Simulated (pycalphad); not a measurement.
All values are pycalphad results on the COST 507 light-alloy database (1999) (1 atm), not direct measurements. These are 1990s assessments: newer ones move some temperatures and phases. Amounts are mole fractions of atoms.

Problem. Give the equilibrium state of Mg-0.26Cu-0.22Al (at.%) at 527 °C.

Solution. 
```
T = 800.00 K, P = 101325 Pa, N = 1 mol of atoms
G = -33923 J/mol, H = 14012 J/mol, S = 59.92 J/(mol K)  (SER reference)
chemical potentials (J/mol): Mg -33775, Cu -65280, Al -63774
phase             fraction      x(Mg)      x(Cu)      x(Al)
HCP_A3              0.9823     0.9977   0.000388     0.0019
LIQUID              0.0177     0.8569     0.1254     0.0177
```

Problem. Give the equilibrium state of Mg-0.26Cu-0.22Al (at.%) at 177 °C.

Solution. 
```
T = 450.00 K, P = 101325 Pa, N = 1 mol of atoms
G = -15683 J/mol, H = 3800 J/mol, S = 43.30 J/(mol K)  (SER reference)
chemical potentials (J/mol): Mg -15554, Cu -47027, Al -37177
phase             fraction      x(Mg)      x(Cu)      x(Al)
HCP_A3              0.9931     0.9998   6.83e-07   0.000179
LAVES_C36           0.0062     0.3333     0.3695     0.2971
LAVES_C15           0.0008     0.3334     0.4195     0.2471
```

Database names, with the compositions (at.%) that they take in these runs: LAVES_C15: Cu 41-46 Mg 33 Al 21-26; LAVES_C36: Cu 36 Mg 33 Al 30. HCP_A3 is hcp.
